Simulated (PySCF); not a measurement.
Gas-phase reaction: In2O + InF3 = 3 InF + O

Computed with PySCF (xtb for GFN2) and rigid-rotor harmonic-oscillator thermochemistry at 1 bar. † marks an energy on the PBE0/def2-TZVP geometry and frequencies; other levels use their own. MP2 and CCSD(T) freeze the core. Open shells (unrestricted): O (multiplicity 3, electronic degeneracy 9); the rest are closed-shell singlets. GFN2 has no spin-polarisation term. Spin-orbit splitting is ignored; it lowers the true energy and changes the entropy of O. B3LYP is the form with VWN-RPA correlation. In: scalar-relativistic def2 core potential, no spin-orbit coupling. MP2 isn't extrapolated to the basis-set limit; its ΔH°(298 K) is 423.8 kJ in def2-SVP and 412.0 kJ in def2-TZVPP. CCSD(T) isn't extrapolated to the basis-set limit; its ΔH°(298 K) is 355.7 kJ in def2-SVP and 367.1 kJ in def2-TZVPP. The harmonic model lacks anharmonicity and excited electronic states, which grow with temperature; levels with a mode under 35 cm⁻¹ are left out. Soft modes under 120 cm⁻¹ make the harmonic entropy rough for In2O. Warning, large T1 diagnostic: In2O (CCSD(T)/def2-TZVPP†).

```json
[
 {"level": "B3LYP/def2-TZVP†", "ΔE electronic, kJ": "334", "ΔH°(298 K), kJ": "326", "ΔS°(298 K), J/K": "256", "ΔG°(1800 K), kJ": "-120"},
 {"level": "BLYP/def2-TZVP†", "ΔE electronic, kJ": "343", "ΔH°(298 K), kJ": "335", "ΔS°(298 K), J/K": "256", "ΔG°(1800 K), kJ": "-111"},
 {"level": "CCSD(T)/def2-SVP†", "ΔE electronic, kJ": "363", "ΔH°(298 K), kJ": "356", "ΔS°(298 K), J/K": "256", "ΔG°(1800 K), kJ": "-90"},
 {"level": "CCSD(T)/def2-TZVPP†", "ΔE electronic, kJ": "375", "ΔH°(298 K), kJ": "367", "ΔS°(298 K), J/K": "256", "ΔG°(1800 K), kJ": "-79"},
 {"level": "GFN2-xTB", "ΔE electronic, kJ": "448", "ΔH°(298 K), kJ": "443", "ΔS°(298 K), J/K": "248", "ΔG°(1800 K), kJ": "14"},
 {"level": "MP2/def2-SVP†", "ΔE electronic, kJ": "432", "ΔH°(298 K), kJ": "424", "ΔS°(298 K), J/K": "256", "ΔG°(1800 K), kJ": "-22"},
 {"level": "MP2/def2-TZVPP†", "ΔE electronic, kJ": "420", "ΔH°(298 K), kJ": "412", "ΔS°(298 K), J/K": "256", "ΔG°(1800 K), kJ": "-34"},
 {"level": "PBE/def2-SVP", "ΔE electronic, kJ": "399", "ΔH°(298 K), kJ": "392", "ΔS°(298 K), J/K": "248", "ΔG°(1800 K), kJ": "-38"},
 {"level": "PBE0/def2-QZVP†", "ΔE electronic, kJ": "363", "ΔH°(298 K), kJ": "355", "ΔS°(298 K), J/K": "256", "ΔG°(1800 K), kJ": "-91"},
 {"level": "LDA/def2-TZVP†", "ΔE electronic, kJ": "506", "ΔH°(298 K), kJ": "498", "ΔS°(298 K), J/K": "256", "ΔG°(1800 K), kJ": "52"},
 {"level": "ωB97M-V/def2-TZVP†", "ΔE electronic, kJ": "380", "ΔH°(298 K), kJ": "372", "ΔS°(298 K), J/K": "256", "ΔG°(1800 K), kJ": "-74"}
]
```
ΔH° is lowest at B3LYP/def2-TZVP† and highest at LDA/def2-TZVP†. No reference value is set beside these.
